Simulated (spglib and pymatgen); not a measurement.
Simulated powder pattern, Cu Kα1, λ = 1.54056 Å (kinematic, ideal powder, no thermal factors, no anomalous dispersion; the 14 strongest lines at most, above 1 %, up to 2θ = 90°):

```csv
2θ (°),I/Imax (%)
21.25,24
25.98,31
26.96,37
29.03,100
31.08,74
31.71,83
34.58,43
35.51,51
39.18,41
45.76,24
49.27,19
50.27,33
56.75,31
59.23,22
```

Which structure gives this pattern?
A. Si2Mo, I4/mmm (No. 139), a = b = 3.2043 Å, c = 7.8162 Å, α = β = γ = 90.00°
B. PrSi, Pnma (No. 62), a = 8.3571 Å, b = 3.9620 Å, c = 5.9904 Å, α = β = γ = 90.00°
C. Pr5Si3, I4/mcm (No. 140), a = b = 7.8932 Å, c = 13.9592 Å, α = β = γ = 90.00°
D. CoSi2, Fm-3m (No. 225), a = b = c = 5.3128 Å, α = β = γ = 90.00°

B, PrSi, Pnma (No. 62), a = 8.3571 Å, b = 3.9620 Å, c = 5.9904 Å, α = β = γ = 90.00°

Other candidates: Si2Mo, DFT-relaxed, Materials Project mp-2592; CoSi2, DFT-relaxed, Materials Project mp-2379; Pr5Si3, DFT-relaxed, Materials Project mp-1105764.

Structure: Materials Project mp-9968, relaxed with DFT. (spglib and pymatgen; tolerance 0.01 Å.)
